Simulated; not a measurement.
Species: H6O2Si3, SMILES `O[SiH2][Si@@H]1O[SiH2]1` (H–O–Si–Si torsion 178°, O–Si–Si–Si torsion -139°) (charge 0, multiplicity 1).

Give a relaxed geometry from B3LYP-D3(BJ)/def2-TZVP.

Several could match; the one computed here: the end point of this relaxation, one of several conformers (outside a Z-matrix the atoms follow the SMILES, hydrogens last).
Z-matrix (Å, degrees):
```
Si
O 1 1.7111
Si 2 1.6949 1 80.83
H 3 1.4791 2 114.06 1 -115.66
H 3 1.4794 4 110.44 2 130.08
H 1 1.4834 2 113.07 3 112.81
Si 1 2.3360 6 114.79 2 -135.12
O 7 1.6564 1 108.64 6 51.20
H 8 0.9609 7 118.95 1 178.43
H 7 1.4856 8 111.76 9 58.58
H 7 1.4877 10 107.57 8 122.36
```
